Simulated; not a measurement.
Planning a run of the program on GaP (F-43m). The input:

```yaml
crystal:
  lattice:
    - [0.0, 2.72525, 2.72525]
    - [2.72525, 0.0, 2.72525]
    - [2.72525, 2.72525, 0.0]
  atoms:
    - { symbol: Ga, position: [0.0, 0.0, 0.0] }
    - { symbol: P, position: [0.25, 0.25, 0.25] }
kpoints:
  mp_grid: { grid: [6, 6, 6] }
hamiltonian:
  xc: pbe
  pseudopotentials: { kind: paw, paw: { folder: soft_1 } }
scf:
  occupations: { method: fixed }
gw:
  n_empty_bands: 120
  ecut_chi: 150
  qp_bands: [v1, c1]
  screening: { model: contour_deformation }
  bse:
    transition_bands: [v3, c4]
    qp_source: gw
    spin: both
    broadening: 0.15
    e_max: 7
    de: 0.05
    n_excitons: 12
```

```sh
dft run input.yaml --threads 3 --pin off --max-ram 92160MiB --backend cuda --events-out ev --progress --plain --runs-dir out --devices 1 --max-vram 13GiB
```

How long will it take on 1 × NVIDIA H100 80GB HBM3 (shared by 6 runs) with 3 threads of AMD EPYC 7R13 (Zen 3), shared host, and how much memory?

It took 41 s; on shared hardware allow 20 s to 82 s. Peak host memory was 1.2 GiB. The sizes that set the cost: 749 plane waves a state, 16 irreducible k points, 129 bands summed, 169 plane waves in the screening, 2592 rows in the electron-hole matrix and 7 SCF cycles.

The kernel grows as the square of the matrix size, and full diagonalisation as its cube.

[Paths, hosts, dates, memory and timing lines, banners, echoed tables and standing remarks are left out of the program output.]

[Logs are printed without paths, hosts, clocks, repeated set-up lines and the standing remarks that a program may print on its own settings, such as how far it seeks lower states.]

[Runs of the session that timed out or met a known fault of the program may be left out.]

[Cells called generated may have been cut or substituted from an entry of the Crystallography Open Database or the Materials Project.]

[Hosts, paths, dates, database ids (printed as entryN), source tags and the programs' standing remarks are cut or masked in the printed files.]
